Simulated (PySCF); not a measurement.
Gas-phase reaction: 4 SF4 → 3 SF5 + SF

Computed with PySCF and rigid-rotor harmonic-oscillator thermochemistry at 1 bar. The comparison is the NASA 1993 polynomial table, which mixes measured and estimated data. After a fit of one offset per element over all species, the range-separated, M06-2X, PBE0/def2-QZVP and CCSD(T)/def2-TZVPP enthalpies, where run, lie to one side of the table for SF5 (+45 kJ/mol): a fault of the table's entry, another state or a shared error of the levels is possible; this was not checked at source. † marks an energy on the PBE0/def2-TZVP geometry and frequencies; other levels use their own. MP2 freezes the core. 6-31G* has spherical d functions here. Open shells (unrestricted): SF5 (multiplicity 2), SF (multiplicity 2); the rest are closed-shell singlets. Spin-orbit splitting is ignored; it lowers the true energy and changes the entropy of SF. B3LYP is the form with VWN-RPA correlation. For this reaction the table lies outside the span of B3LYP, M06-2X, MP2, PBE0, r2SCAN, ωB97M-V, ωB97X-V in their largest bases here; which side is off was not settled. MP2 isn't extrapolated to the basis-set limit. The table's entry may be an old estimate for SF4, SF5, SF (not checked at source).

| level | ΔH°(298 K), kJ |
|---|---|
| table | 340.3 |
| B3LYP/6-31G* | … |
| BLYP/def2-TZVP† | 525.6 |
| HF/def2-TZVP† | … |
| MP2/def2-TZVPP† | … |
| PBE/def2-SVP | 449.6 |
| PBE/def2-TZVP† | 501.1 |
| PBE0/def2-QZVP† | 469.9 |
| PBE0/def2-TZVP | 456.7 |
| LDA/def2-TZVP† | 522.9 |
| ωB97X-V/def2-TZVP† | … |

**Question.** Some entries are withheld; supply them.

**Answer.** 
- B3LYP/6-31G*, ΔH°(298 K), kJ: 447.7
- HF/def2-TZVP†, ΔH°(298 K), kJ: 313.1
- MP2/def2-TZVPP†, ΔH°(298 K), kJ: 494.7
- ωB97X-V/def2-TZVP†, ΔH°(298 K), kJ: 476.4
